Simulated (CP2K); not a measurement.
CP2K 2026.2, DFT, PBE, Gaussian and plane waves, DZVP-MOLOPT bases, GTH-PBE potentials: SnGeSe2, long cell, atoms displaced (from the phase in space group 26, mp-1218835) (Ge4Se8Sn4), 16 atoms. Basis and mesh were picked for this test and aren't claimed converged.

```
Quantity                                                                                               Value
--------------------------------  --------------------------------------------------------------------------
cell                                                                        3.96, 4.68, 22.74 Å; 90, 90, 90°
distance to the nearest atom                                                                  2.51 to 2.75 Å
SCF method                                          diagonalisation with mixing (no OT or OUTER_SCF section)
task                                                                                                     scf
basis                             Ge=DZVP-MOLOPT-SR-GTH-q4 Se=DZVP-MOLOPT-SR-GTH-q6 Sn=DZVP-MOLOPT-SR-GTH-q4
GLOBAL/RUN_TYPE                                                                                 ENERGY_FORCE
GLOBAL/PRINT_LEVEL                                                                                       LOW
QS/METHOD                                                                                                GPW
QS/EPS_DEFAULT                                                                                         1e-12
MGRID/CUTOFF                                                                                          280 Ry
MGRID/REL_CUTOFF                                                                                       50 Ry
SCF/SCF_GUESS                                                                                         ATOMIC
SCF/EPS_SCF                                                                                            1e-06
SCF/MAX_SCF                                                                                              150
SCF/DIAGONALIZATION/ALGORITHM                                                                       STANDARD
SCF/ADDED_MOS                                                                                              9
SCF/SMEAR/METHOD                                                                                 FERMI_DIRAC
SCF/SMEAR/ELECTRONIC_TEMPERATURE                                                                     [K] 300
KPOINTS/SCHEME                                                                          MONKHORST-PACK 4 4 1
KPOINTS/GAMMA_CENTERED                                                                                     T
GLOBAL/PREFERRED_DIAG_LIBRARY                                                                 ELPA (default)
MGRID/NGRIDS                                                                                     4 (default)
basis functions                                                                                          208
```

Settings of this run: SCF/MIXING/METHOD = DIRECT_P_MIXING, SCF/MIXING/ALPHA = 0.4, SCF/MIXING/BETA = 0.5, SCF/MIXING/NSKIP = 0; 2 ranks.

| step | method | convergence | change of energy (Ha) |
|---|---|---|---|
| 1 | P_Mix/Diag. | 1.92903353 | -1.05E+02 |
| 2 | P_Mix/Diag. | 1.19936583 | 6.37E-02 |
| 3 | P_Mix/Diag. | 0.75457634 | 3.96E-02 |
| 4 | P_Mix/Diag. | 0.85665662 | 4.45E-02 |
| 5 | P_Mix/Diag. | 5.25161016 | 5.24E+00 |
| 6 | P_Mix/Diag. | 21.72988148 | 1.41E+02 |
| 7 | P_Mix/Diag. | 8.70474373 | -3.73E+01 |
| 8 | P_Mix/Diag. | 5.15715797 | -3.78E+01 |
| 9 | P_Mix/Diag. | 11.75596806 | 1.11E+01 |
| 10 | P_Mix/Diag. | 5.03855395 | 5.88E+01 |
| 11 | P_Mix/Diag. | 15.46097919 | -1.51E+01 |
| 12 | P_Mix/Diag. | 23.31125593 | -2.36E+01 |
| 13 | P_Mix/Diag. | 20.18685489 | 5.72E+01 |
| 14 | P_Mix/Diag. | 29.66920008 | -1.56E+00 |
| … | … | … | … |
| 76 | P_Mix/Diag. | 23.83218270 | -5.87E+00 |
| 77 | P_Mix/Diag. | 24.90987642 | 2.45E+00 |
| 78 | P_Mix/Diag. | 21.18921319 | 8.13E+00 |
| 79 | P_Mix/Diag. | 23.74579526 | -2.35E-01 |
| 80 | P_Mix/Diag. | 30.74446401 | -4.20E+00 |
| 81 | P_Mix/Diag. | 21.66351949 | -8.84E+00 |
| 82 | P_Mix/Diag. | 16.45737122 | 1.22E+01 |
| 83 | P_Mix/Diag. | 29.96676921 | 1.68E-01 |
| … | … | … | … |
| 143 | P_Mix/Diag. | 20.64185500 | 8.57E+00 |
| 144 | P_Mix/Diag. | 31.24824448 | -1.04E+01 |
| 145 | P_Mix/Diag. | 23.19116908 | -7.09E+00 |
| 146 | P_Mix/Diag. | 21.47293986 | 6.27E+00 |
| 147 | P_Mix/Diag. | 24.11611707 | 6.64E+00 |
| 148 | P_Mix/Diag. | 23.99916583 | -2.99E+00 |
| 149 | P_Mix/Diag. | 30.76345494 | -1.27E+00 |
| 150 | P_Mix/Diag. | 16.71192220 | -3.79E+00 |

It was not converged within MAX_SCF = 150.

Problem. What should be changed so that self-consistency is reached?

Solution. Several could match; the one computed here: SCF/MIXING/METHOD = BROYDEN_MIXING, SCF/MIXING/NBUFFER = 8 (12 SCF steps) or SCF/MIXING/METHOD = PULAY_MIXING, SCF/MIXING/NBUFFER = 8 (12 SCF steps) or SCF/MIXING/METHOD = BROYDEN_MIXING, SCF/MIXING/NBUFFER = 20 (12 SCF steps) or SCF/MIXING/METHOD = BROYDEN_MIXING, SCF/MIXING/NBUFFER = 14 (12 SCF steps), all else kept. Counts are of single runs.
